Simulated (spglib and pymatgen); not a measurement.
# NaP in P2₁2₁2₁

Space group P2₁2₁2₁ (No. 19); a = 5.5825 Å, b = 6.0008 Å, c = 10.0537 Å, α = 90.00°, β = 90.00°, γ = 90.00°

```tsv
atom	site	symmetry	x	y	z
Na	4a	1	0.3457	0.1637	0.2842
Na	4a	1	0.8833	0.1132	0.0824
P	4a	1	0.1134	0.0568	0.5340
P	4a	1	0.1531	0.6794	0.1166
```

Question: Decompose the zone-centre vibrations into irreducible representations and say which are IR or Raman active.

Answer: Point group 222, 16 atoms in the primitive cell, 48 modes. Γ = 12A + 12B1 + 12B2 + 12B3. Acoustic: B1 + B2 + B3. IR active: 11B1 + 11B2 + 11B3. Raman active: 12A + 11B1 + 11B2 + 11B3. Silent: none. (Labels as in phonopy's character tables, standard setting.)

Question: State what symmetry allows for the dielectric, piezoelectric and elastic tensors.

Answer: 
- Point group: 222
- Centre of inversion: no
- Chiral (Sohncke) group: yes
- Spontaneous polarisation: forbidden
- Dielectric tensor: 3 independent; non-zero ε11, ε22, ε33
- Piezoelectric tensor: 3 independent; non-zero d14, d25, d36
- Elastic tensor: 9 independent; non-zero C11, C12, C13, C22, C23, C33, C44, C55, C66

(Cartesian frame: a along x, b in the xy plane; Voigt indices.)

Structure: Materials Project mp-7440, relaxed with DFT. Analysis: spglib and pymatgen, 0.01 Å.
